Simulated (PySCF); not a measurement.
Gas-phase reaction: SiF4 + 3 SiBr4 = 4 SiBr2 + 4 BrF

Energies from PySCF (xtb for GFN2), thermal terms from the rigid-rotor harmonic-oscillator model, ideal gas at 1 bar. † marks an energy on the PBE0/def2-TZVP geometry and frequencies; other levels use their own. CCSD(T) freezes the core. 6-31G* has spherical d functions here. All species are closed-shell singlets. B3LYP is the form with VWN-RPA correlation. Br: all electrons, no relativistic terms. CCSD(T) isn't extrapolated to the basis-set limit. The harmonic model lacks anharmonicity and excited electronic states, which grow with temperature; levels with a mode under 35 cm⁻¹ are left out. Soft modes under 120 cm⁻¹ make the harmonic entropy rough for SiBr4.

ΔH° and ΔS° at 298 K: B3LYP/6-31G* 2179 kJ, 717 J/K; B3LYP/def2-TZVP† 2206 kJ, 714 J/K; CCSD(T)/def2-SVP† 2296 kJ, 714 J/K; GFN2-xTB 1826 kJ, 685 J/K; M06-2X/def2-TZVP† 2403 kJ, 714 J/K.

Task: With the heat capacities included, give log10 K (1 bar) at 800, 1000, 1600, 1800, 2000 K from B3LYP/6-31G*, B3LYP/def2-TZVP†, CCSD(T)/def2-SVP†, GFN2-xTB, M06-2X/def2-TZVP†.

Result: 
| T (K) | B3LYP/6-31G* | B3LYP/def2-TZVP† | CCSD(T)/def2-SVP† | GFN2-xTB | M06-2X/def2-TZVP† |
|---|---|---|---|---|---|
| 800 | -105.4 | -107.3 | -113.2 | -84.0 | -120.2 |
| 1000 | -77.2 | -78.8 | -83.5 | -60.4 | -89.1 |
| 1600 | -35.3 | -36.3 | -39.3 | -25.3 | -42.8 |
| 1800 | -27.6 | -28.5 | -31.2 | -18.9 | -34.3 |
| 2000 | -21.5 | -22.3 | -24.7 | -13.8 | -27.5 |
